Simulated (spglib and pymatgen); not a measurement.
Space group I4/mmm (No. 139); a = 5.708 Å, b = 5.708 Å, c = 6.186 Å, α = 90.00°, β = 90.00°, γ = 90.00°

| atom | site | symmetry | x | y | z |
|---|---|---|---|---|---|
| Fe | 4d | -4m2 | 0.0000 | 0.5000 | 0.2500 |
| Fe | 4e | 4mm | 0.0000 | 0.0000 | 0.2986 |
| Fe | 8h | m.2m | 0.2411 | 0.2411 | 0.0000 |
| N | 2a | 4/mmm | 0.0000 | 0.0000 | 0.0000 |

Q: Do the factor-group analysis of the Γ-point phonons.

A: Point group 4/mmm, 9 atoms in the primitive cell, 27 modes. Γ = 2A1g + A2g + 2B1g + B2g + 3Eg + 4A2u + B1u + 5Eu. Acoustic: A2u + Eu. IR active: 3A2u + 4Eu. Raman active: 2A1g + 2B1g + B2g + 3Eg. Silent: A2g + B1u. (Labels as in phonopy's character tables, standard setting.)

Structure: Materials Project mp-555, relaxed with DFT. Worked out with spglib and pymatgen to 0.01 Å.
